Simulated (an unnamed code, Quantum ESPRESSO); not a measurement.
# O₂ in line between two Sn chains: ballistic transmission, part 2 of 4

Aim: the zero-bias transmission with pwcond for this junction: O₂ in line between two Sn chains.

Quantum ESPRESSO 7.5; plane-wave DFT, PBE, GBRV ultrasoft pseudopotentials; cross-check by the unnamed code with PAW datasets.

So far. Step 2 (Ground state): The run needed 22 iterations to bring the estimated error under 1e-07 Ry; the largest force on any atom, held or free, is 3.50 eV/Å.

**3. Transmission with pwcond.x**

Level of this step: transmission by pwcond, lead and junction from one cell; plane-wave DFT, PBE, GBRV ultrasoft pseudopotentials (Quantum ESPRESSO).

prefixt takes both regions from one run: the lead from 0 to bdl, the scattering region from bdl to bds (units of alat). ikind = 1 puts the same lead on both sides. The program's T_tot counts both spins in a run without spin; the tables below give T per spin.

The input, cond.in:

```
&inputcond
  outdir = './out'
  prefixt = 'scf'
  tran_file = 'cond.dat'
  bdl = 0.7333333333
  bds = 3.9671466667
  ikind = 1
  ewind = 4.0
  epsproj = 1e-05
  nz1 = 7
  energy0 = 2.0
  denergy = -0.1
/
1
  0.00000000 0.00000000 1.00000000
41
```

The run is started by

```
OMP_NUM_THREADS=1 mpirun -n 2 pwcond.x -in cond.in > cond.out
```

Output:

```text
[banner, memory and clock lines left out]
Program PWCOND v.7.5 starts

          URL

     ./out/scf.save/

     IMPORTANT: XC functional enforced from input :
     Exchange-correlation= PBE
                           (   1   4   3   4   0   0   0)
     Any further DFT definition will be discarded
     Please, verify this is what you really want

     negative rho (up, down):  1.951E-05 0.000E+00
     Reading collected, re-writing distributed wavefunctions

===== INPUT FILE containing all the regions =====

     GEOMETRY:

     lattice parameter (alat)  =      14.1729  a.u.
     the volume                =   11294.2825 (a.u.)^3
     the cross section         =     200.8724 (a.u.)^2
     l of the unit cell        =       3.9671 (alat)
     number of atoms/cell      =           12
     number of atomic types    =            2

     crystal axes: (cart. coord. in units of alat)
               a(1) = (  1.0000  0.0000  0.0000 )
               a(2) = (  0.0000  1.0000  0.0000 )
               a(3) = (  0.0000  0.0000  3.9671 )

   Cartesian axes

     site n.     atom                  positions (alat units)
          1        Sn     tau(  1)=(  0.5000  0.5000  3.9671  )
          2        Sn     tau(  2)=(  0.5000  0.5000  0.3667  )
          3        Sn     tau(  3)=(  0.5000  0.5000  0.7333  )
          4        Sn     tau(  4)=(  0.5000  0.5000  1.1000  )
          5        Sn     tau(  5)=(  0.5000  0.5000  1.4667  )
          6        O      tau(  6)=(  0.5000  0.5000  1.7136  )
          7        O      tau(  7)=(  0.5000  0.5000  1.8869  )
          8        Sn     tau(  8)=(  0.5000  0.5000  2.1338  )
          9        Sn     tau(  9)=(  0.5000  0.5000  2.5005  )
         10        Sn     tau( 10)=(  0.5000  0.5000  2.8671  )
         11        Sn     tau( 11)=(  0.5000  0.5000  3.2338  )
         12        Sn     tau( 12)=(  0.5000  0.5000  3.6005  )

     nr1s                      =           54
     nr2s                      =           54
     nr3s                      =          216
     nr1sx                     =           54
     nr2sx                     =           54
     nr3sx                     =          216
     nr1                       =           60
     nr2                       =           60
     nr3                       =          240
     nr1x                      =           60
     nr2x                      =           60
     nr3x                      =          240

 _______________________________
  Radii of nonlocal spheres:

     type       ibeta     ang. mom.          radius (alat units)
       Sn         1         0                    0.1476
       Sn         2         0                    0.1476
       Sn         3         1                    0.1476
       Sn         4         1                    0.1476
       Sn         5         2                    0.1476
       Sn         6         2                    0.1476
       O          1         0                    0.0884
       O          2         0                    0.0884
       O          3         1                    0.0884
       O          4         1                    0.0884
       O          5         2                    0.0884
----- General information -----

--- T calc. with identical leads (ikind=1) ---

     nrx                       =           54
     nry                       =           54
     nz1                       =            7

     energy0               =         2.0E+00
     denergy               =        -1.0E-01
     nenergy               =         41
     ecut2d                =         3.4E+01
     ewind                 =         4.0E+00
     epsproj               =         1.0E-05

     number of k_|| points=    1
                       cryst. coord.
        k(    1) = (   0.0000000   0.0000000), wk =   1.0000000
----- Information about left/right lead -----

     nocros                   =           18
     noins                    =           18
     norb                     =           54
     norbf                    =          188
     nrz                      =           40

      iorb      type   ibeta   ang. mom.   m       position (alat)
        1        1       1        0        1   taunew(   1)=(  0.5000  0.5000  0.0000)
        2        1       2        0        1   taunew(   2)=(  0.5000  0.5000  0.0000)
        3        1       3        1        1   taunew(   3)=(  0.5000  0.5000  0.0000)
        4        1       3        1        2   taunew(   4)=(  0.5000  0.5000  0.0000)
        5        1       3        1        3   taunew(   5)=(  0.5000  0.5000  0.0000)
        6        1       4        1        1   taunew(   6)=(  0.5000  0.5000  0.0000)
        7        1       4        1        2   taunew(   7)=(  0.5000  0.5000  0.0000)
        8        1       4        1        3   taunew(   8)=(  0.5000  0.5000  0.0000)
        9        1       5        2        1   taunew(   9)=(  0.5000  0.5000  0.0000)
       10        1       5        2        2   taunew(  10)=(  0.5000  0.5000  0.0000)
       11        1       5        2        3   taunew(  11)=(  0.5000  0.5000  0.0000)
       12        1       5        2        4   taunew(  12)=(  0.5000  0.5000  0.0000)
       13        1       5        2        5   taunew(  13)=(  0.5000  0.5000  0.0000)
       14        1       6        2        1   taunew(  14)=(  0.5000  0.5000  0.0000)
       15        1       6        2        2   taunew(  15)=(  0.5000  0.5000  0.0000)
       16        1       6        2        3   taunew(  16)=(  0.5000  0.5000  0.0000)
       17        1       6        2        4   taunew(  17)=(  0.5000  0.5000  0.0000)
       18        1       6        2        5   taunew(  18)=(  0.5000  0.5000  0.0000)
       19        1       1        0        1   taunew(  19)=(  0.5000  0.5000  0.3667)
       20        1       2        0        1   taunew(  20)=(  0.5000  0.5000  0.3667)
       21        1       3        1        1   taunew(  21)=(  0.5000  0.5000  0.3667)
       22        1       3        1        2   taunew(  22)=(  0.5000  0.5000  0.3667)
       23        1       3        1        3   taunew(  23)=(  0.5000  0.5000  0.3667)
       24        1       4        1        1   taunew(  24)=(  0.5000  0.5000  0.3667)
       25        1       4        1        2   taunew(  25)=(  0.5000  0.5000  0.3667)
       26        1       4        1        3   taunew(  26)=(  0.5000  0.5000  0.3667)
       27        1       5        2        1   taunew(  27)=(  0.5000  0.5000  0.3667)
       28        1       5        2        2   taunew(  28)=(  0.5000  0.5000  0.3667)
       29        1       5        2        3   taunew(  29)=(  0.5000  0.5000  0.3667)
[...]
174        1       3        1        2   taunew( 174)=(  0.5000  0.5000  3.2338)
      175        1       3        1        3   taunew( 175)=(  0.5000  0.5000  3.2338)
      176        1       4        1        1   taunew( 176)=(  0.5000  0.5000  3.2338)
      177        1       4        1        2   taunew( 177)=(  0.5000  0.5000  3.2338)
      178        1       4        1        3   taunew( 178)=(  0.5000  0.5000  3.2338)
      179        1       5        2        1   taunew( 179)=(  0.5000  0.5000  3.2338)
      180        1       5        2        2   taunew( 180)=(  0.5000  0.5000  3.2338)
      181        1       5        2        3   taunew( 181)=(  0.5000  0.5000  3.2338)
      182        1       5        2        4   taunew( 182)=(  0.5000  0.5000  3.2338)
      183        1       5        2        5   taunew( 183)=(  0.5000  0.5000  3.2338)
      184        1       6        2        1   taunew( 184)=(  0.5000  0.5000  3.2338)
      185        1       6        2        2   taunew( 185)=(  0.5000  0.5000  3.2338)
      186        1       6        2        3   taunew( 186)=(  0.5000  0.5000  3.2338)
      187        1       6        2        4   taunew( 187)=(  0.5000  0.5000  3.2338)
      188        1       6        2        5   taunew( 188)=(  0.5000  0.5000  3.2338)
 ngper, shell number =          545          70
 ngper, n2d =          545         154
---  E-Ef =    2.0000000  k =    0.0000000   0.0000000
---  ie =          1  ik =          1
 Nchannels of the left tip =            3
 Right moving states:
   k1(2pi/a)   k2(2pi/a)   E-Ef (eV)
  -0.2569735  -0.0000051   2.0000000
  -0.2569735  -0.0000051   2.0000000
   0.3681826  -0.0000147   2.0000000
 Left moving states:
   k1(2pi/a)   k2(2pi/a)   E-Ef (eV)
   0.2569735  -0.0000051   2.0000000
   0.2569735  -0.0000051   2.0000000
  -0.3681826  -0.0000147   2.0000000

 to transmit
 Band j to band i transmissions and reflections:
    j         i     |T_ij|^2    |R_ij|^2

    1 -->     1     0.22474     0.39643
    1 -->     2     0.00000     0.37883
    1 -->     3     0.00000     0.00000
   Total T_j, R_j =    0.22474  0.77526

    2 -->     1     0.00000     0.37883
    2 -->     2     0.22474     0.39643
    2 -->     3     0.00000     0.00000
   Total T_j, R_j =    0.22474  0.77526

    3 -->     1     0.00000     0.00000
    3 -->     2     0.00000     0.00000
    3 -->     3     0.23223     0.76777
   Total T_j, R_j =    0.23223  0.76777

E-Ef(ev), T(x2 spins) =    2.0000000   1.3634113
---  E-Ef =    1.9000000  k =    0.0000000   0.0000000
---  ie =          2  ik =          1
 Nchannels of the left tip =            3
 Right moving states:
   k1(2pi/a)   k2(2pi/a)   E-Ef (eV)
  -0.2723549  -0.0000052   1.9000000
  -0.2723549  -0.0000052   1.9000000
   0.3615596  -0.0000148   1.9000000
 Left moving states:
   k1(2pi/a)   k2(2pi/a)   E-Ef (eV)
   0.2723549  -0.0000052   1.9000000
   0.2723549  -0.0000052   1.9000000
  -0.3615596  -0.0000148   1.9000000

 to transmit
 Band j to band i transmissions and reflections:
    j         i     |T_ij|^2    |R_ij|^2

    1 -->     1     0.22947     0.48071
    1 -->     2     0.00000     0.28981
    1 -->     3     0.00000     0.00000
   Total T_j, R_j =    0.22947  0.77053

    2 -->     1     0.00000     0.28981
    2 -->     2     0.22947     0.48071
    2 -->     3     0.00000     0.00000
   Total T_j, R_j =    0.22947  0.77053

    3 -->     1     0.00000     0.00000
    3 -->     2     0.00000     0.00000
    3 -->     3     0.24453     0.75548
   Total T_j, R_j =    0.24453  0.75548

E-Ef(ev), T(x2 spins) =    1.9000000   1.4069393
---  E-Ef =    1.8000000  k =    0.0000000   0.0000000
---  ie =          3  ik =          1
 Nchannels of the left tip =            3
 Right moving states:
   k1(2pi/a)   k2(2pi/a)   E-Ef (eV)
  -0.2877688  -0.0000052   1.8000000
  -0.2877688  -0.0000052   1.8000000
   0.3549139  -0.0000149   1.8000000
 Left moving states:
   k1(2pi/a)   k2(2pi/a)   E-Ef (eV)
   0.2877689  -0.0000052   1.8000000
   0.2877689  -0.0000052   1.8000000
  -0.3549139  -0.0000149   1.8000000

 to transmit
 Band j to band i transmissions and reflections:
    j         i     |T_ij|^2    |R_ij|^2

    1 -->     1     0.23479     0.59012
    1 -->     2     0.00000     0.17509
    1 -->     3     0.00000     0.00000
   Total T_j, R_j =    0.23479  0.76521

    2 -->     1     0.00000     0.17509
    2 -->     2     0.23479     0.59012
    2 -->     3     0.00000     0.00000
   Total T_j, R_j =    0.23479  0.76521

    3 -->     1     0.00000     0.00000
    3 -->     2     0.00000     0.00000
    3 -->     3     0.25341     0.74659
   Total T_j, R_j =    0.25341  0.74659

E-Ef(ev), T(x2 spins) =    1.8000000   1.4459844
[... further energies and points left out ...]
---  E-Ef =   -1.8000000  k =    0.0000000   0.0000000
---  ie =         39  ik =          1
 Nchannels of the left tip =            1
 Right moving states:
   k1(2pi/a)   k2(2pi/a)   E-Ef (eV)
   0.0912076  -0.0000173  -1.8000000
 Left moving states:
   k1(2pi/a)   k2(2pi/a)   E-Ef (eV)
  -0.0912076  -0.0000173  -1.8000000

 to transmit
 Band j to band i transmissions and reflections:
    j         i     |T_ij|^2    |R_ij|^2

    1 -->     1     0.12696     0.87304
   Total T_j, R_j =    0.12696  0.87304

E-Ef(ev), T(x2 spins) =   -1.8000000   0.2539262
---  E-Ef =   -1.9000000  k =    0.0000000   0.0000000
---  ie =         40  ik =          1
 Nchannels of the left tip =            1
 Right moving states:
   k1(2pi/a)   k2(2pi/a)   E-Ef (eV)
   0.0827150  -0.0000173  -1.9000000
 Left moving states:
   k1(2pi/a)   k2(2pi/a)   E-Ef (eV)
  -0.0827150  -0.0000173  -1.9000000

 to transmit
 Band j to band i transmissions and reflections:
    j         i     |T_ij|^2    |R_ij|^2

    1 -->     1     0.11811     0.88189
   Total T_j, R_j =    0.11811  0.88189

E-Ef(ev), T(x2 spins) =   -1.9000000   0.2362134
---  E-Ef =   -2.0000000  k =    0.0000000   0.0000000
---  ie =         41  ik =          1
 Nchannels of the left tip =            1
 Right moving states:
   k1(2pi/a)   k2(2pi/a)   E-Ef (eV)
   0.0740652  -0.0000174  -2.0000000
 Left moving states:
   k1(2pi/a)   k2(2pi/a)   E-Ef (eV)
  -0.0740652  -0.0000174  -2.0000000

 to transmit
 Band j to band i transmissions and reflections:
    j         i     |T_ij|^2    |R_ij|^2

    1 -->     1     0.10835     0.89165
   Total T_j, R_j =    0.10835  0.89165

E-Ef(ev), T(x2 spins) =   -2.0000000   0.2166994
   T_tot     2.00000      0.13634E+01
   T_tot     1.90000      0.14069E+01
   T_tot     1.80000      0.14460E+01
   T_tot     1.70000      0.14819E+01
   T_tot     1.60000      0.15151E+01
   T_tot     1.50000      0.15461E+01
   T_tot     1.40000      0.15756E+01
   T_tot     1.30000      0.16049E+01
   T_tot     1.20000      0.16361E+01
   T_tot     1.10000      0.16709E+01
   T_tot     1.00000      0.17106E+01
   T_tot     0.90000      0.17543E+01
   T_tot     0.80000      0.17968E+01
   T_tot     0.70000      0.18222E+01
   T_tot     0.60000      0.17335E+01
   T_tot     0.50000      0.24238E+01
   T_tot     0.40000      0.21707E+01
   T_tot     0.30000      0.21607E+01
   T_tot     0.20000      0.21808E+01
   T_tot     0.10000      0.22183E+01
   T_tot    -0.00000      0.22639E+01
   T_tot    -0.10000      0.22890E+01
   T_tot    -0.20000      0.22355E+01
   T_tot    -0.30000      0.20451E+01
   T_tot    -0.40000      0.17322E+01
   T_tot    -0.50000      0.13947E+01
   T_tot    -0.60000      0.11022E+01
   T_tot    -0.70000      0.77887E+00
   T_tot    -0.80000      0.41877E+00
   T_tot    -0.90000      0.37815E+00
   T_tot    -1.00000      0.36569E+00
   T_tot    -1.10000      0.35308E+00
   T_tot    -1.20000      0.34028E+00
   T_tot    -1.30000      0.32722E+00
   T_tot    -1.40000      0.31383E+00
   T_tot    -1.50000      0.29998E+00
   T_tot    -1.60000      0.28552E+00
   T_tot    -1.70000      0.27025E+00
   T_tot    -1.80000      0.25393E+00
   T_tot    -1.90000      0.23621E+00
   T_tot    -2.00000      0.21670E+00

Note: The following floating-point exceptions are signalling: IEEE_UNDERFLOW_FLAG
Note: The following floating-point exceptions are signalling: IEEE_UNDERFLOW_FLAG
```

Read from the output:

```
lead channels at the Fermi level, one spin : 3
transmission at the Fermi level, one spin  : 1.132
conductance                                : 1.132 G₀
```

Per spin. Table of open channels by energy, zero at the Fermi level:

energy (eV), open channels and a bar from the least value:
```
    -2.00       1.00 
    -1.90       1.00 
    -1.70       1.00 
    -1.60       1.00 
    -1.40       1.00 
    -1.30       1.00 
    -1.20       1.00 
    -1.00       1.00 
    -0.90       1.00 
    -0.80       3.00 ##############################
    -0.60       3.00 ##############################
    -0.50       3.00 ##############################
    -0.30       3.00 ##############################
    -0.20       3.00 ##############################
    -0.10       3.00 ##############################
     0.00       3.00 ##############################
     0.10       3.00 ##############################
     0.20       3.00 ##############################
     0.30       3.00 ##############################
     0.50       3.00 ##############################
     0.60       3.00 ##############################
     0.80       3.00 ##############################
     0.90       3.00 ##############################
     1.00       3.00 ##############################
     1.20       3.00 ##############################
     1.30       3.00 ##############################
     1.40       3.00 ##############################
     1.60       3.00 ##############################
     1.70       3.00 ##############################
     1.90       3.00 ##############################
     2.00       3.00 ##############################
```

Per spin. Transmission against energy, zero at the Fermi level:

```csv
energy (eV),transmission
-2.00,0.108
-1.80,0.127
-1.60,0.143
-1.40,0.157
-1.20,0.170
-1.00,0.183
-0.90,0.189
-0.70,0.389
-0.50,0.697
-0.30,1.02
-0.10,1.14
0.00,1.13
0.10,1.11
0.30,1.08
0.50,1.21
0.70,0.911
0.90,0.877
1.00,0.855
1.20,0.818
1.40,0.788
1.60,0.758
1.80,0.723
2.00,0.682
```

At no point does T exceed the number of channels.

(Continued in part 3 of 4.)

[Logs are printed without paths, hosts, clocks, repeated set-up lines and the standing remarks that a program may print on its own settings, such as how far it seeks lower states.]

[Hosts, paths, dates, database ids (printed as entryN), source tags and the programs' standing remarks are cut or masked in the printed files.]

[Maps of the electrostatic potential energy from the unnamed code leave out the sawtooth potential of an applied field or a dipole correction, so their vacuum need not be flat; planar profiles and work functions include it.]
